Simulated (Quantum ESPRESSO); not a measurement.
Troubleshooting Quantum ESPRESSO: a failed run on SrAl2Te4 (I422, 7 atoms in the cell). The aim is a self-consistent single point with DFT, PBEsol, plane waves, GBRV 1.5 ultrasoft (PBESOL) pseudopotentials.

Cell that was meant: a = 6.8277 Å, b = 6.8277 Å, c = 6.8277 Å, α = 104.01°, β = 104.01°, γ = 121.06°.

Part of the input:

```fortran
   ecutwfc = 40
   ecutrho = 200
   occupations = 'fixed'
   nbnd = 19
/
&ELECTRONS
   conv_thr = 1.0d-9
```

Output, abridged:

```
 %%%%%%%%%%%%%%%%%%%%%%%%%%%%%%%%%%%%%%%%%%%%%%%%%%%%%%%%%%%%%%%%%%%%%%%%%%%%%%
     Error in routine setup (1):
     too few bands
 %%%%%%%%%%%%%%%%%%%%%%%%%%%%%%%%%%%%%%%%%%%%%%%%%%%%%%%%%%%%%%%%%%%%%%%%%%%%%%

     stopping ...
```

Task: Read the log: what does the program object to, and what is the fix?

Result: The fault is too few bands; here the program stops on it instead of giving results. To fix it, raise the band count or leave it to the default. The program stopped before any SCF iteration.

An input that runs soundly differs in these lines (not the only fix; some lines may just follow from the change or write a value another way):
```diff
-   nbnd = 19
+   nbnd = 24
```

With that input, the run converged in 9 iterations: free energy E − TS -2578.7594 eV; top of the valence band (on the code's own zero) 4.25 eV; gap on the k-point mesh 1.47 eV; pressure -1.02 GPa; largest force (vector length) 0.193 eV/Å (DFT, PBEsol, plane waves, GBRV 1.5 ultrasoft (PBESOL) pseudopotentials).

On the sound input: the starting cell comes from a database of computed structures (which also holds hypothetical and non-ambient phases and stackings), without a prior relaxation at this level. Spin-orbit coupling is off.
